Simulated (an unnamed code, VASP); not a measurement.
# CaGeS3: VASP beside the unnamed code

One calculation is typed for both programs; each brings its own data sets. How far apart do they land? The cell is generated by rule, not measured, and may not be a known phase. The two relaxations start from unlike cells of this crystal (the structure described is the unnamed code's start), so only their ends are compared.

Calculated with the unnamed code; plane waves, with VASP 6.6.1 beside it; PBE.

The structure was built from a prototype and need not be the compound's stable phase.

## 1. The starting structure

It takes space group Pm-3m (No. 221, cubic). Conventional cell: a = 4.387 Å, b = 4.387 Å, c = 4.387 Å, α = 90.00°, β = 90.00°, γ = 90.00°. Nearest to Ca lie 12 S at 3.10 Å. Nearest to Ge lie 6 S at 2.19 Å. Nearest to S lie 2 Ge at 2.19 Å and 4 Ca at 3.10 Å. It derives from CaSiS3. Farther neighbours and most contacts between anions are not listed.

Structure file:

```cif
data_structure
_symmetry_space_group_name_H-M 'P 1'
_symmetry_Int_Tables_number 1
_cell_length_a 4.3868
_cell_length_b 4.3868
_cell_length_c 4.3868
_cell_angle_alpha 90.000
_cell_angle_beta 90.000
_cell_angle_gamma 90.000
_cell_volume 84.42
loop_
_atom_site_label
_atom_site_type_symbol
_atom_site_fract_x
_atom_site_fract_y
_atom_site_fract_z
_atom_site_occupancy
Ca1 Ca 0.00000 0.00000 0.00000 1
Ge2 Ge 0.50000 0.50000 0.50000 1
S3 S 0.50000 0.50000 0.00000 1
S4 S 0.50000 0.00000 0.50000 1
S5 S 0.00000 0.50000 0.50000 1
```

## 2. VASP: relaxation of cell and atoms, PBE

The relaxed volume is the usual yardstick between codes: in a stiff, nearly cubic crystal its relative difference is about their pressure difference at one cell divided by the bulk modulus.

Lines of VASP's logs that name or quote its potential files are left out.

Input file INCAR:

```
SYSTEM = CaGeS3
PREC = Accurate
ENCUT = 500
EDIFF = 1E-07
NELM = 120
ISMEAR = -1
SIGMA = 0.02
LREAL = .FALSE.
ALGO = Normal
GGA = PE
NBANDS = 27
LORBIT = 11
LWAVE = .FALSE.
LCHARG = .FALSE.
ISIF = 3
IBRION = 2
NSW = 80
EDIFFG = -0.005
LASPH = .TRUE.
GGA_COMPAT = .FALSE.
NELMIN = 4
KPAR = 2
```

Input file POSCAR:

```
CaGeS3
1.0
    4.7725439542      0.0000000000      0.0000000000
    0.0000000000      4.7725439542      0.0000000000
    0.0000000000      0.0000000000      4.7725439542
Ca Ge S
1 1 3
Direct
    0.0000000000      0.0000000000      0.0000000000
    0.5000001140      0.5000001140      0.5000001140
    0.5000001140      0.5000001140      0.0000000000
    0.5000001140      0.0000000000      0.5000001140
    0.0000000000      0.5000001140      0.5000001140
```

Input file KPOINTS:

```
Automatic mesh
0
Gamma
6 6 6
0 0 0
```

The projector-augmented-wave data sets are Ca_sv, Ge_d and S (PBE family, release 64).

Launch:

```bash
$ mpirun -np 2 vasp_std
```

Numbers of over 12 decimals in the logs are rounded to 6 here.

Log:

```text
[banner, memory and clock lines left out]
running    2 mpi-ranks, on    1 nodes
 distrk:  each k-point on    1 cores,    2 groups
 distr:  one band on    1 cores,    1 groups

 POSCAR found type information on POSCAR CaGeS
 POSCAR found :  3 types and       5 ions
 LDA part: xc-table for (Slater+PW92), standard interpolation
 POSCAR, INCAR and KPOINTS ok, starting setup
 FFT: planning ... GRIDC
 FFT: planning ... GRID_SOFT
 FFT: planning ... GRID
 WAVECAR not read
 entering main loop
       N       E                     dE             d eps       ncg     rms          rms(c)
DAV:   1     0.384001986438E+03    0.38400E+03   -0.19404E+04  1298   0.237E+03
DAV:   2     0.325819134364E+02   -0.35142E+03   -0.34061E+03  1190   0.647E+02
DAV:   3    -0.196984959448E+02   -0.52280E+02   -0.51227E+02  1404   0.152E+02
DAV:   4    -0.223107055385E+02   -0.26122E+01   -0.26019E+01  1437   0.383E+01
DAV:   5    -0.224484159871E+02   -0.13771E+00   -0.13764E+00  1885   0.727E+00    0.107E+01
DAV:   6    -0.217281789617E+02    0.72024E+00   -0.22931E+00  1409   0.117E+01    0.782E+00
DAV:   7    -0.217169801504E+02    0.11199E-01   -0.22510E-01  1616   0.314E+00    0.348E+00
DAV:   8    -0.217171970006E+02   -0.21685E-03   -0.30405E-02  1754   0.156E+00    0.292E-01
DAV:   9    -0.217176254649E+02   -0.42846E-03   -0.36032E-03  1589   0.666E-01    0.158E-01
DAV:  10    -0.217177760464E+02   -0.15058E-03   -0.44269E-04  1645   0.124E-01    0.553E-02
DAV:  11    -0.217178811925E+02   -0.10515E-03   -0.15259E-04  1480   0.914E-02    0.113E-02
DAV:  12    -0.217178831271E+02   -0.19346E-05   -0.11709E-05  1885   0.173E-02    0.757E-03
DAV:  13    -0.217178831418E+02   -0.14640E-07   -0.54023E-07  1432   0.743E-03
   1 F= -.21717883E+02 E0= -.21713160E+02  d E =-.217179E+02
 curvature:   0.00 expect dE= 0.000E+00 dE for cont linesearch  0.000E+00
 trial: gam= 0.00000 g(F)=  0.000E+00 g(S)=  0.539E-04 ort = 0.000E+00 (trialstep = 0.100E+01)
 search vector abs. value=  0.539E-04
 bond charge predicted
       N       E                     dE             d eps       ncg     rms          rms(c)
DAV:   1    -0.217183145138E+02   -0.43139E-03   -0.87168E-03  1376   0.112E+00    0.128E-01
DAV:   2    -0.217180160976E+02    0.29842E-03   -0.62623E-04  1655   0.303E-01    0.634E-02
DAV:   3    -0.217179118437E+02    0.10425E-03   -0.31192E-04  1677   0.186E-01    0.192E-02
DAV:   4    -0.217179078484E+02    0.39953E-05   -0.18536E-05  1741   0.346E-02    0.113E-02
DAV:   5    -0.217179043407E+02    0.35078E-05   -0.19140E-06  1885   0.886E-03    0.532E-03
DAV:   6    -0.217179028815E+02    0.14591E-05   -0.40025E-07  1453   0.553E-03    0.650E-04
DAV:   7    -0.217179030552E+02   -0.17369E-06   -0.20158E-08   821   0.161E-03    0.371E-04
DAV:   8    -0.217179030661E+02   -0.10866E-07   -0.36066E-09   746   0.508E-04
   2 F= -.21717903E+02 E0= -.21713187E+02  d E =-.199243E-04
 trial-energy change:   -0.000020  1 .order   -0.000021   -0.000054    0.000013
 step:   0.8000(harm=  0.8107)  dis= 0.00000  next Energy=   -21.717904 (dE=-0.212E-04)
 reached required accuracy - stopping structural energy minimisation
```

Hardware: 2 MPI ranks of Intel Xeon Platinum 8488C (Sapphire Rapids), shared host.

From OUTCAR (step 2):

```text
ion  position               nearest neighbor table
   1  0.000  0.000  0.000-
   2  0.500  0.500  0.500-   3 2.39   4 2.39   5 2.39   3 2.39   4 2.39   5 2.39
   3  0.500  0.500  0.000-   2 2.39   2 2.39
   4  0.500  0.000  0.500-   2 2.39   2 2.39
   5  0.000  0.500  0.500-   2 2.39   2 2.39

  LATTYP: Found a simple cubic cell.
 ALAT       =     4.7725439542

 Subroutine GETGRP returns: Found 48 space group operations
 (whereof 48 operations were pure point group operations)

The static configuration has the point symmetry O_h .

 Found     20 irreducible k-points:

   k-points           NKPTS =     20   k-points in BZ     NKDIM =     20   number of bands    NBANDS=     27

   dimension x,y,z NGX =    36 NGY =   36 NGZ =   36
   dimension x,y,z NGXF=    72 NGYF=   72 NGZF=   72

   ENCUT  =  500.0 eV  36.75 Ry    6.06 a.u.   8.70  8.70  8.70*2*pi/ulx,y,z

   NELECT =      42.0000    total number of electrons

 k-points in reciprocal lattice and weights: Automatic mesh
   0.00000000  0.00000000  0.00000000       0.005
   0.16666667  0.00000000  0.00000000       0.028
   0.33333333  0.00000000  0.00000000       0.028
   0.50000000  0.00000000  0.00000000       0.014
   0.16666667  0.16666667  0.00000000       0.056
   0.33333333  0.16666667  0.00000000       0.111
   0.50000000  0.16666667  0.00000000       0.056
   0.33333333  0.33333333  0.00000000       0.056
   0.50000000  0.33333333  0.00000000       0.056
[...]
0.50000000  0.50000000  0.33333333       0.028
   0.50000000  0.50000000  0.50000000       0.005

 average (electrostatic) potential at core
       1 -46.2107       2 -75.3495       3 -86.7107       4 -86.7107       5 -86.7107

 E-fermi :   4.0765

 k-point     1 :       0.0000    0.0000    0.0000
  band No.  band energies     occupation
    ...
     18       3.1638      2.00000
     19       3.1638      2.00000
     20       3.4049      2.00000
     21       3.4049      2.00000
     22       3.4049      2.00000
     23       7.0315      0.00000
     24       7.0315      0.00000
     25       7.0907      0.00000
     26       7.3839      0.00000
     27       7.3839      0.00000

 k-point     2 :       0.1667    0.0000    0.0000
  band No.  band energies     occupation
    ...
     18       2.9474      2.00000
     19       2.9474      2.00000
     20       3.1932      2.00000
     21       3.3077      2.00000
     22       3.3077      2.00000
     23       7.2150      0.00000
     24       7.4230      0.00000
     25       7.4586      0.00000
     26       7.6724      0.00000
     27       7.7313      0.00000

 k-point     3 :       0.3333    0.0000    0.0000
  band No.  band energies     occupation
    ...
     18       2.4831      2.00000
     19       2.5425      2.00000
     20       3.2075      2.00000
     21       3.2075      2.00000
     22       3.7928      2.00000
     23       7.5880      0.00000
     24       7.6293      0.00000
     25       8.1294      0.00000
     26       8.4348      0.00000
     27       8.4402      0.00000

  Total       -0.0100768     -0.0100768     -0.0100768      0.0000000     -0.0000000     -0.0000000
  in kB       -0.1483344     -0.1483344     -0.1483344      0.0000000     -0.0000000     -0.0000000
  external PRESSURE =      -0.1483344 kB  Pullay stress =       0.0000000 kB

  energy-cutoff  :      500.00
  volume of cell :      108.84
      direct lattice vectors                 reciprocal lattice vectors
     4.774531614  0.000000000 -0.000000000     0.209444628 -0.000000000  0.000000000
     0.000000000  4.774531614  0.000000000    -0.000000000  0.209444628 -0.000000000
    -0.000000000  0.000000000  4.774531614     0.000000000 -0.000000000  0.209444628

 POSITION                                       TOTAL-FORCE (eV/Angst)
 -----------------------------------------------------------------------------------
      0.00000      0.00000      0.00000         0.000000      0.000000      0.000000
      2.38727      2.38727      2.38727        -0.000000     -0.000000      0.000000
      2.38727      2.38727      0.00000        -0.000000      0.000000      0.000000
      2.38727      0.00000      2.38727         0.000000     -0.000000      0.000000
      0.00000      2.38727      2.38727        -0.000000     -0.000000      0.000000
 -----------------------------------------------------------------------------------
    total drift:                               -0.001041     -0.001041     -0.001041

  FREE ENERGIE OF THE ION-ELECTRON SYSTEM (eV)
  ---------------------------------------------------
  free  energy   TOTEN  =       -21.7179030661 eV

  energy  without entropy=      -21.7084704766  energy(sigma->0) =      -21.71318677

 reached required accuracy - stopping structural energy minimisation

 total charge
# of ion       s       p       d       tot
------------------------------------------
    1        2.010   5.825   0.145   7.980
    2        1.138   0.980  10.157  12.275
    3        1.354   2.351   0.000   3.705
    4        1.354   2.351   0.000   3.705
    5        1.354   2.351   0.000   3.705
--------------------------------------------------
tot          7.212  13.858  10.302  31.371

[... 3 further parts left out ...]
```

CONTCAR:

```
CaGeS3
   1.00000000000000
     4.7745316135523241    0.0000000000000000   -0.0000000000000000
     0.0000000000000000    4.7745316135523241    0.0000000000000000
    -0.0000000000000000    0.0000000000000000    4.7745316135523241
  Ca              Ge              S
     1     1     3
Direct
     0.0000000000000000    0.0000000000000000    0.0000000000000000
     0.5000001140000023    0.5000001140000023    0.5000001140000023
     0.5000001140000023    0.5000001140000023    0.0000000000000000
     0.5000001140000023    0.0000000000000000    0.5000001140000023
     0.0000000000000000    0.5000001140000023    0.5000001140000023
```

The k-mesh is coarse for a metal. The run keeps the 48 symmetry operations of its start, so it cannot find a distortion of lower symmetry.

## 3. The unnamed code: relaxation of cell and atoms, PBE

The unnamed code runs on its PAW soft_1 files.

Its own start cell and the same functional, mesh and smearing now go to the unnamed code, which takes its cutoff from its data sets.

Input file input.yaml:

```yaml
crystal:
  lattice:
    - [4.3867791187, 0.0, 0.0]
    - [0.0, 4.3867791187, 0.0]
    - [0.0, 0.0, 4.3867791187]
  atoms:
    - { symbol: Ca, position: [0.0, 0.0, 0.0] }
    - { symbol: Ge, position: [0.5, 0.5, 0.5] }
    - { symbol: S, position: [0.5, 0.5, 0.0] }
    - { symbol: S, position: [0.5, 0.0, 0.5] }
    - { symbol: S, position: [0.0, 0.5, 0.5] }
kpoints:
  mp_grid: { grid: [6, 6, 6] }
hamiltonian:
  xc: pbe
  pseudopotentials: { kind: paw, paw: { folder: soft_1 } }
scf:
  occupations: { method: fermi_dirac, width: 0.02 }
relax:
  f_tol: 0.01
  max_steps: 100
  cell: {}
```

Launch:

```bash
$ dft run input.yaml --threads 2 --pin off --max-ram 92160MiB --backend cuda --events-out ev --progress --plain --runs-dir out --devices 1 --max-vram 13GiB
```

Log:

```text
GPUs: using 1 of 1 available (devices: 1).
Engine: dft, x86_64-unknown-linux-gnu
Pseudopotentials: kind: paw
Pseudopotential: Ca, paw, valence charge 10, recommended cutoff 420 eV (normal), soft_1/Ca.paw
Pseudopotential: Ge, paw, valence charge 14, recommended cutoff 420 eV (normal), soft_1/Ge.paw
Pseudopotential: S, paw, valence charge 6, recommended cutoff 420 eV (normal), soft_1/S.paw
Functional definition: PBE
  parameter kappa = 0.804
  parameter beta = 0.066725
  exchange = pbe_x(kappa = kappa, mu = beta*pi^2/3)
  correlation = pbe_c(beta = beta)
device memory: the entry about to start is reckoned to put 0.9 GiB on a device that reports 37.2 GiB free (of which the cap on the GPU budget leaves the run 13.0 GiB)
GPU FFT provider: cuFFT
GPU libraries: cuBLAS 13.8.2, cuFFT 12.4.0, cuSOLVER 12.3.4
Crystal: 5 atoms, lattice volume = 84.418 Å³
Basis set: ecut = 420 eV, 1647 PW (Γ), exchange–correlation on 60×60×60 points (8 copies of the dense FFT grid, shifted against one another)
Bands: 26, of which v1, the nominal top of the filled ones, is band 21 counted from 1 (20 counted from 0)
Symmetry: 48 space group operations
Space group: Pm-3m (ITA 221), of the structure as read, at distance tolerance 4.4e-5 Å
k-points: 20 of 216
Non-local potential: Ca, projectors of the file, l = 0: 3, l = 1: 2, l = 2: 2
Non-local potential: Ge, projectors of the file, l = 0: 2, l = 1: 2, l = 2: 3, l = 3: 1
Non-local potential: S, projectors of the file, l = 0: 2, l = 1: 2, l = 2: 1
PAW form: soft (Blöchl's): semilocal exchange-correlation on the pseudo side does not see the compensation charge
PAW one-centre angular grid: Ca, 110 points (default); XC on 64 Gauss nodes
PAW one-centre angular grid: Ge, 590 points (default); XC on 64 Gauss nodes
PAW one-centre angular grid: S, 110 points (default); XC on 64 Gauss nodes
Initial density: superposition of atomic densities (chi_scale 0.1, normalization cell, long waves kept (reshape's long-wave potential 0.00 eV rms))
Initial wavefunctions: pseudopotential atomic-orbital guess
GPU buffer pool allocated for 27000 grid points (all kernels)
GPU transforms: local potential and band sums: pruned to the plane-wave sphere, on 30×30×30
Functional: x = pbe(κ = 0.804, μ = 0.219515), c = pbe(β = 0.066725)
SCF iter   1: F=—  HF=-8820.374516 eV  |F-HF|=—  |Δ(HF+E_count)|=         —  Δρ=4.80e-2  dr2=3.21e0  ethr=3.10e-3  ⟨swp⟩=10.1  Hψ=3085  notcnv=0
preconditioner: auto → Resta (q_TF=auto, 2.429 Å⁻¹)  ε∞=3.7  [insulator: Δε(μ)=0.162 eV  Ē_g=15.516 eV  σ=0.020 eV  W_gap=0.76  n_scr=18 (ndim 8)  ℏωp=25.6 eV  f_vac=0.000  D(μ)=1.10/eV (n_scr^D=6)  ε∞_Penn≈3.7]
SCF iter   2: F=—  HF=-8819.409380 eV  |F-HF|=—  |Δ(HF+E_count)|=   9.65e-1  Δρ=2.08e-2  dr2=4.42e-1  ethr=3.10e-3  ⟨swp⟩=3.8  Hψ=1302  notcnv=0
preconditioner: auto → Kerker (q_TF=auto, 2.429 Å⁻¹)  [metal: Δε(μ)=0.042 eV  Ē_g=16.445 eV  σ=0.020 eV  W_gap=0.40  n_scr=18 (ndim 8)  ℏωp=25.6 eV  f_vac=0.000  D(μ)=3.31/eV (n_scr^D=26)]
SCF iter   3: F=—  HF=-8819.309793 eV  |F-HF|=—  |Δ(HF+E_count)|=   9.96e-2  Δρ=6.21e-3  dr2=2.64e-2  ethr=1.05e-3  ⟨swp⟩=3.6  Hψ=1175  notcnv=0
SCF iter   4: F=—  HF=-8819.311174 eV  |F-HF|=—  |Δ(HF+E_count)|=   1.38e-3  Δρ=2.62e-3  dr2=5.18e-3  ethr=6.29e-5  ⟨swp⟩=3.0  Hψ=1008  notcnv=0
SCF iter   5: F=—  HF=-8819.312129 eV  |F-HF|=—  |Δ(HF+E_count)|=   9.55e-4  Δρ=6.78e-4  dr2=4.42e-4  ethr=1.23e-5  ⟨swp⟩=2.6  Hψ=854  notcnv=0
SCF iter   6: F=—  HF=-8819.312264 eV  |F-HF|=—  |Δ(HF+E_count)|=   1.35e-4  Δρ=2.24e-4  dr2=8.81e-5  ethr=1.05e-6  ⟨swp⟩=2.0  Hψ=918  notcnv=0
SCF iter   7: F=—  HF=-8819.312175 eV  |F-HF|=—  |Δ(HF+E_count)|=   8.90e-5  Δρ=1.04e-4  dr2=1.10e-5  ethr=2.10e-7  ⟨swp⟩=2.0  Hψ=874  notcnv=0
SCF iter   8: F=—  HF=-8819.312443 eV  |F-HF|=—  |Δ(HF+E_count)|=   2.68e-4  Δρ=3.28e-5  dr2=1.10e-6  ethr=2.61e-8  ⟨swp⟩=2.0  Hψ=663  notcnv=0
SCF iter   9: F=-8819.312443 eV  HF=-8819.312443 eV  |F-HF|=1.03e-8  |Δ(HF+E_count)|=   3.09e-7  Δρ=6.34e-6  dr2=5.57e-8  ethr=2.38e-10  ⟨swp⟩=3.9  Hψ=2322  notcnv=0
SCF 1 converged in 9 iterations: F = -8819.312443 eV  dr2 = 5.57e-8
  greatest PAW one-centre occupation: 0.999 electrons in one spin orbital (limit 2), on the Ge atom at site 1 (counted from 0), in its partial waves of l = 2
relax step   1: F+E_penalty+E_count = -8819.31244305 eV  Δ(F+E_penalty+E_count) = +0.000e0 eV  max|allowed force component| = 1.330e-24 eV/Å  Δτ_max = 0.0000 Å  P = +27.473 GPa  Ω = 84.418 Å³  (9 SCF iters, dr2 threshold 1.00e-7 eV, accepted)
[...]
relax step   7: F+E_penalty+E_count = -8820.97694079 eV  Δ(F+E_penalty+E_count) = -6.107e-5 eV  max|allowed force component| = 7.074e-26 eV/Å  Δτ_max = 0.0000 Å  P = +0.005 GPa  Ω = 108.965 Å³  energy of the carried Pulay correction = -3.114e-5 eV  (6 SCF iters, dr2 threshold 4.13e-8 eV, accepted)
[...]
relax step   8: F+E_penalty+E_count = -8820.97696309 eV  Δ(F+E_penalty+E_count) = -2.230e-5 eV  max|allowed force component| = 1.865e-28 eV/Å  Δτ_max = 0.0000 Å  P = +0.004 GPa  Ω = 108.965 Å³  stress off target by 4.41e-3 GPa  SCF on the basis re-selected at this cell (its energy is not comparable with the rows above)  (6 SCF iters)
basis re-selected at this cell: Δ(F+E_penalty+E_count) = -2.230e-5 eV, ΔP = -0.000 GPa vs the last step (what re-selecting the basis moved, of the pressure what is left beyond the Pulay correction that the steps carried, after the strain that the cell walked since its last selection, with what the two solves' SCF thresholds leave and, on support functions, any second-order correction that the steps lacked; it is no m [...]
SCF converged after 6 iterations
Free energy (F): -8820.976963 eV
Harris-Foulkes:  -8820.976963 eV  (|F-HF|=0.00e0)
Internal energy: -8820.967732 eV  (E = F + TS)
E sigma→0 (E₀):  -8820.972347 eV
Entropy (-TS):   -0.009231 eV (-1.846 meV/atom)
Fermi energy:    6.637315 eV
--- Per-component energies (eV) ---
  E_band       = -309.565839
  E_kinetic    = 660.837729
  E_local      = -3638.876428  (includes V_loc(G=0)·N_el)
  E_nonlocal   = 411.667881
  E_hartree    = 1560.684312
  E_xc         = -465.677129
  E_vxc        = -471.248684  (∫ρ·V_xc dr)
  E_paw        = -4704.597654  (= ΣΔE_a)
  E_vpaw       = -393.314956  (= ΣTr[D̂ρ^β])
  E_aug_tail   = 0.000013  (compensation charges beyond the density's cutoff)
  E_ewald      = -2645.006456
  E_smearing   = -0.009231  (= −TS)
  E_closure    = -0.000000  (closes the sum)
  Σ components = -8820.976963   (vs F -8820.976963, Δ=0.00e0)
--- Forces (eV/Å), atoms counted from 1 ---
  atom   1  Ca    -0.00000000     0.00000000     0.00000000
  atom   2  Ge    -0.00000000    -0.00000000    -0.00000000
  atom   3  S      0.00000000     0.00000000    -0.00000000
  atom   4  S     -0.00000000    -0.00000000    -0.00000000
  atom   5  S     -0.00000000     0.00000000    -0.00000000
  max |Σ_I F_I| component: 4.28e-28 eV/Å
--- Stress (GPa, compression-positive) ---
        0.004406      -0.000000      -0.000000
       -0.000000       0.004406       0.000000
       -0.000000       0.000000       0.004406
  P = ⅓ Tr σ = 0.0044 GPa (0.044 kbar)
--- Band table (eV; the first three rows and the last of 20) ---
  k-point 0: bands = [... 17 lower, 5.7277, 5.7277, 5.9653, 5.9653, 5.9653, 9.5873, 9.5873, 9.6461, ... 1 higher]
  k-point 1: bands = [... 17 lower, 5.5115, 5.5115, 5.7538, 5.8690, 5.8690, 9.7699, 9.9772, 10.0106, ... 1 higher]
  k-point 2: bands = [... 17 lower, 5.0480, 5.1082, 5.7698, 5.7698, 6.3501, 10.1407, 10.1808, 10.6808, ... 1 higher]
  k-point 19: bands = [... 17 lower, 5.6758, 7.1185, 7.1185, 7.1185, 9.2571, 9.2571, 9.2571, 9.3339, ... 1 higher]
--- Relaxed structure (6 steps of the walk, 6 accepted, 2 SCFs on fresh bases) ---
  F+E_penalty+E_count = -8820.97696309 eV   max|allowed force component| = 1.865e-28 eV/Å   (the final SCF, on the basis selected at the relaxed cell)
  cell:  # Å, volume = 108.9653 Å³
    - [4.776349, 0, 0]
    - [0, 4.776349, 0]
    - [0, 0, 4.776349]
  atoms:
    - { symbol: Ca, position: [0, 0, 0] }
    - { symbol: Ge, position: [0.5, 0.5, 0.5] }
    - { symbol: S, position: [0.5, 0.5, 0] }
    - { symbol: S, position: [0.5, 0, 0.5] }
    - { symbol: S, position: [0, 0.5, 0.5] }
```

Wall time 12 s (1 × NVIDIA H100 80GB HBM3 (shared by up to 6 runs) with 2 threads of AMD EPYC 7R13 (Zen 3), shared host); peak memory 0.96 GiB.

## 4. Differences

Known differences besides the potentials themselves: the cutoff is 420 eV in the unnamed code and 500 eV in VASP; the unnamed code adds a Pulay correction to the stress that steers its cell, VASP none. Total energies have different zeros and are not compared.

Both answers:

```csv
quantity,unnamed code,VASP,difference
volume (Å³),108.97,108.84,+0.11 %
"edge a after relaxation, in the typed setting (Å)",4.776,4.774,+0.04 %
```

## 5. Summary of results

| Item | Value |
| --- | --- |
| difference in volume (relaxation of cell and atoms, PBE) | 0.11 % |

**Reading.** The difference in volume is 0.11 % (relaxation of cell and atoms, PBE), within the 1.2 % picked in this series as the mark of a large difference, as far as the stopping tolerances let one tell. Such differences can come from data sets, numerical settings and the points named under the comparisons, not from the functional's error against experiment.

[Lines on the potential files, build, host, timing and source positions are cut from VASP's logs without a mark.]

[Logs are printed without paths, hosts, clocks, repeated set-up lines and the standing remarks that a program may print on its own settings, such as how far it seeks lower states.]

[Hosts, paths, dates, database ids (printed as entryN), source tags and the programs' standing remarks are cut or masked in the printed files.]

[VASP runs that did not converge can be left out without a line of their own.]
